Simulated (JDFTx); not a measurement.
An input for a modified build of JDFTx (Co(111), CANDLE, water, 1 M KF; bohr, hartree) and the course of its log:

```
lattice \
  4.6946188891 2.3473094351 0.0000000000 \
  0.0000000000 4.0656592077 0.0000000000 \
  0.0000000000 0.0000000000 41.7629473542
coords-type Lattice
ion Co 0.0000000000 0.0000000000 -0.1376749190 0
ion Co 0.3333333333 0.3333333333 -0.0458916400 0
ion Co 0.6666666667 0.6666666667 0.0458916400 0
ion Co 0.0000000000 0.0000000000 0.1376749190 0
ion-species pseudo/co_pbe_v1.2.upf
elec-cutoff 25 125
elec-ex-corr gga-PBE
coulomb-interaction Slab 001
coulomb-truncation-embed 0 0 0
kpoint-folding 12 12 1
elec-smearing Fermi 0.004
elec-n-bands 48
spintype z-spin
elec-initial-magnetization 6.8 no
initial-magnetic-moments Co 1.7 1.7 1.7 1.7
elec-initial-charge +0.0534
electronic-scf nIterations 100 energyDiffThreshold 1e-08 mixFraction 0.3
fluid LinearPCM
pcm-variant CANDLE
fluid-solvent H2O
fluid-cation K+ 1
fluid-anion F- 1
fluid-minimize nIterations 400 knormThreshold 1e-11
wavefunction read f0.wfns
elec-initial-eigenvals f0.eigenvals
fluid-initial-state f0.fluidState
dump-name f0_q0.$VAR
dump End State Ecomponents EigStats BandEigs Forces ElecDensity IonicPositions Fillings Kpoints Dtot FluidDebug BoundCharge FluidDensity
```

```
[one cycle in 5 is shown, and the last three; fluid-solver lines are left out]
	FillingsUpdate:  mu: -0.105172113  nElectrons: 68.053400  magneticMoment: [ Abs: 7.61647  Tot: +6.88071 ]
SCF: Cycle:  0   F: -593.745108349693737   dF: +1.015e+00   |Residual|: 4.440e-01   |deigs|: 2.561e-03
	FillingsUpdate:  mu: -0.147154400  nElectrons: 68.053400  magneticMoment: [ Abs: 7.71015  Tot: +6.87417 ]
SCF: Cycle:  5   F: -594.759968201286824   dF: -2.789e-03   |Residual|: 1.220e-02   |deigs|: 5.353e-03
	FillingsUpdate:  mu: -0.161699246  nElectrons: 68.053400  magneticMoment: [ Abs: 7.65548  Tot: +6.88722 ]
SCF: Cycle: 10   F: -594.761311109240751   dF: -3.076e-05   |Residual|: 2.047e-03   |deigs|: 2.132e-03
	FillingsUpdate:  mu: -0.163733645  nElectrons: 68.053400  magneticMoment: [ Abs: 7.64555  Tot: +6.89741 ]
SCF: Cycle: 15   F: -594.761369517978778   dF: -1.524e-06   |Residual|: 6.394e-04   |deigs|: 4.063e-04
	FillingsUpdate:  mu: -0.162808897  nElectrons: 68.053400  magneticMoment: [ Abs: 7.64412  Tot: +6.89672 ]
SCF: Cycle: 20   F: -594.761371952694390   dF: -2.028e-07   |Residual|: 2.537e-04   |deigs|: 2.996e-04
	FillingsUpdate:  mu: -0.162659171  nElectrons: 68.053400  magneticMoment: [ Abs: 7.64361  Tot: +6.89556 ]
SCF: Cycle: 25   F: -594.761372106267459   dF: -7.300e-08   |Residual|: 5.495e-05   |deigs|: 3.432e-04
	FillingsUpdate:  mu: -0.162683488  nElectrons: 68.053400  magneticMoment: [ Abs: 7.64367  Tot: +6.89545 ]
SCF: Cycle: 30   F: -594.761372106567705   dF: +1.236e-08   |Residual|: 5.147e-05   |deigs|: 3.859e-05
	FillingsUpdate:  mu: -0.162698826  nElectrons: 68.053400  magneticMoment: [ Abs: 7.64369  Tot: +6.89540 ]
SCF: Cycle: 35   F: -594.761372114245546   dF: +1.169e-08   |Residual|: 5.494e-05   |deigs|: 2.874e-05
	FillingsUpdate:  mu: -0.162714239  nElectrons: 68.053400  magneticMoment: [ Abs: 7.64371  Tot: +6.89535 ]
SCF: Cycle: 40   F: -594.761372119688190   dF: +4.141e-09   |Residual|: 3.013e-05   |deigs|: 4.000e-05
	FillingsUpdate:  mu: -0.162700363  nElectrons: 68.053400  magneticMoment: [ Abs: 7.64371  Tot: +6.89533 ]
SCF: Cycle: 45   F: -594.761372122410762   dF: -8.976e-08   |Residual|: 1.964e-05   |deigs|: 5.021e-05
	FillingsUpdate:  mu: -0.162697915  nElectrons: 68.053400  magneticMoment: [ Abs: 7.64371  Tot: +6.89533 ]
SCF: Cycle: 50   F: -594.761372086669894   dF: +3.748e-08   |Residual|: 8.326e-05   |deigs|: 1.488e-05
	FillingsUpdate:  mu: -0.162709943  nElectrons: 68.053400  magneticMoment: [ Abs: 7.64371  Tot: +6.89533 ]
SCF: Cycle: 55   F: -594.761372033295288   dF: +7.682e-08   |Residual|: 1.434e-04   |deigs|: 3.656e-05
	FillingsUpdate:  mu: -0.162698802  nElectrons: 68.053400  magneticMoment: [ Abs: 7.64371  Tot: +6.89533 ]
SCF: Cycle: 60   F: -594.761372098969218   dF: -3.298e-08   |Residual|: 6.650e-05   |deigs|: 9.855e-06
	FillingsUpdate:  mu: -0.162692083  nElectrons: 68.053400  magneticMoment: [ Abs: 7.64371  Tot: +6.89533 ]
SCF: Cycle: 65   F: -594.761372124610602   dF: -1.440e-08   |Residual|: 2.461e-05   |deigs|: 5.383e-06
	FillingsUpdate:  mu: -0.162696835  nElectrons: 68.053400  magneticMoment: [ Abs: 7.64371  Tot: +6.89533 ]
SCF: Cycle: 70   F: -594.761372111756373   dF: -1.295e-08   |Residual|: 4.001e-05   |deigs|: 2.318e-06
	FillingsUpdate:  mu: -0.162698512  nElectrons: 68.053400  magneticMoment: [ Abs: 7.64371  Tot: +6.89533 ]
SCF: Cycle: 75   F: -594.761372089016277   dF: +2.557e-09   |Residual|: 7.984e-05   |deigs|: 2.030e-06
	FillingsUpdate:  mu: -0.162691039  nElectrons: 68.053400  magneticMoment: [ Abs: 7.64371  Tot: +6.89533 ]
SCF: Cycle: 80   F: -594.761372123856063   dF: -2.723e-08   |Residual|: 2.270e-05   |deigs|: 7.564e-06
	FillingsUpdate:  mu: -0.162679694  nElectrons: 68.053400  magneticMoment: [ Abs: 7.64371  Tot: +6.89533 ]
SCF: Cycle: 85   F: -594.761372117431961   dF: +5.639e-09   |Residual|: 4.737e-05   |deigs|: 8.410e-06
	FillingsUpdate:  mu: -0.162688709  nElectrons: 68.053400  magneticMoment: [ Abs: 7.64371  Tot: +6.89533 ]
SCF: Cycle: 90   F: -594.761372122290368   dF: -2.464e-08   |Residual|: 2.004e-05   |deigs|: 9.124e-06
	FillingsUpdate:  mu: -0.162695015  nElectrons: 68.053400  magneticMoment: [ Abs: 7.64371  Tot: +6.89533 ]
SCF: Cycle: 95   F: -594.761372122716466   dF: -1.970e-08   |Residual|: 1.781e-05   |deigs|: 3.779e-06
	FillingsUpdate:  mu: -0.162707586  nElectrons: 68.053400  magneticMoment: [ Abs: 7.64371  Tot: +6.89533 ]
SCF: Cycle: 97   F: -594.761371982109608   dF: +1.369e-07   |Residual|: 1.660e-04   |deigs|: 2.229e-05
	FillingsUpdate:  mu: -0.162699525  nElectrons: 68.053400  magneticMoment: [ Abs: 7.64371  Tot: +6.89533 ]
SCF: Cycle: 98   F: -594.761372096285527   dF: -1.142e-07   |Residual|: 6.845e-05   |deigs|: 8.729e-06
	FillingsUpdate:  mu: -0.162699020  nElectrons: 68.053400  magneticMoment: [ Abs: 7.64370  Tot: +6.89533 ]
SCF: Cycle: 99   F: -594.761372088771282   dF: +7.514e-09   |Residual|: 8.056e-05   |deigs|: 4.952e-06
SCF: None of the convergence criteria satisfied after 100 iterations.
IonicMinimize: Iter:   0  F: -594.761372088771282  |grad|_K:  0.000e+00
IonicMinimize: Converged (|grad|_K<1.000000e-04).
```

This run gave no converged result. The loop ran out of cycles short of its threshold. It has stalled and not diverged: the last ten energies span 1e-07 Ha, so the total is near its end, but levels, forces and charges aren't shown converged.
